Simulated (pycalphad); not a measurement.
Computed with pycalphad from the COST 507 light-alloy database (1999), at 1 atm. The database dates from 1999; later assessments differ in places, in temperatures and in the compounds included. Diffusion is slow at the low end, where real alloys seldom reach equilibrium.

Zr-43.42Sn (wt.%): equilibrium cooling sequence

```
T (K)      phases above     phases below
------  ---------------  ---------------
1868.5  LIQUID + SN3ZR5  BCC_A2 + SN3ZR5
1595.5  BCC_A2 + SN3ZR5   SN3ZR5 + SNZR4
```

Changes were sought between steps of 75 K, so a narrower field can be missed. At the top of the range, 2000 K, the alloy is not yet fully liquid: it holds SN3ZR5 + LIQUID.

Database names, with the compositions (at.%) that they take in these runs: SN3ZR5: Zr 62 Sn 38; SNZR4: Zr 80 Sn 20. BCC_A2 is bcc.
